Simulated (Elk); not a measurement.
Input and output of a self-consistent single point for LiBr (I4mm, 2 atoms in the cell) (Elk).

Computed with PBEsol, all-electron FP-LAPW, Elk's shipped species files, default APW+lo basis (Elk 10.2.4).

```
CELL_PARAMETERS angstrom
      0.00000     2.74175     2.74175
      2.74175     0.00000     2.74175
      2.74175     2.74175     0.00000
ATOMIC_POSITIONS crystal
  Li 0.00912 0.00912 0.99088
  Br 0.50000 0.50000 0.50000
```

Reference input (self-consistent single point, DFT, PBEsol, all-electron FP-LAPW, Elk's shipped species files, default APW+lo basis): xctype = 22; rgkmax = 7; stype = 3; swidth = 0.000734986 Ha; ngridk = 4 4 4. This run's input differs from it in these lines:

```diff
@@ -14,2 +14,8 @@
   0.000734986
+
+epspot
+  3.7e-16
+
+epsengy
+  3.7e-14
```

Output (repeated stretches shortened):

```
│ Self-consistent loop started │
│ Loop number : 1 │
 total energy                :     -2615.60257311
│ Loop number : 2 │
 total energy                :     -2615.58138523
RMS change in Kohn-Sham potential (target) :    24.60674269     (  0.3700000000E-15)
Absolute change in total energy (target)   :   0.2118787816E-01 (  0.3700000000E-13)
│ Loop number : 3 │
 total energy                :     -2614.12194890
RMS change in Kohn-Sham potential (target) :    12.36904264     (  0.3700000000E-15)
Absolute change in total energy (target)   :    1.464733297     (  0.3700000000E-13)
│ Loop number : 4 │
   [... lines left out ...]
Absolute change in total energy (target)   :   0.1444823283E-07 (  0.3700000000E-13)
│ Loop number : 198 │
 total energy                :     -2612.55472416
RMS change in Kohn-Sham potential (target) :   0.9423003030E-08 (  0.3700000000E-15)
Absolute change in total energy (target)   :   0.2328351911E-07 (  0.3700000000E-13)
│ Loop number : 199 │
 total energy                :     -2612.55472415
RMS change in Kohn-Sham potential (target) :   0.9125682734E-08 (  0.3700000000E-15)
Absolute change in total energy (target)   :   0.3408786142E-08 (  0.3700000000E-13)
│ Loop number : 200 │
Reached self-consistent loops maximum

Energies :
 Fermi                       :     0.447973561239E-01
 total energy                :     -2612.55472407

Density of states at Fermi energy :   0.1360562354E-06
 (states/Hartree/unit cell)

Estimated indirect band gap :   0.1747499216
 from k-point      1 to k-point      1
Estimated direct band gap   :   0.1747499216
 at k-point      1

Charges :
 core                        :    18.00000000
 valence                     :    20.00000000
 interstitial                :    2.379449209
 muffin-tins (core leakage)
  species :    1 (Li)
   atom    1                 :    2.094279868     (   0.000000000    )
  species :    2 (Br)
   atom    1                 :    33.52627092     (  0.2344457635E-04)
 total in muffin-tins        :    35.62055079
 total calculated charge     :    37.98969740
 total charge                :    38.00000000
 error                       :   0.1030260011E-01

│ Self-consistent loop stopped │
```

The run ended unconverged after 200 iterations. 

The starting cell has typed, rounded lattice constants, without a prior relaxation at this level. Its lattice was rescaled by up to half a per cent. One atom was moved a little off its site on purpose. Values depend on the basis (sphere radii, cutoffs, local orbitals), which need not be converged.

Cost on one core of a shared machine: roughly 40 s.
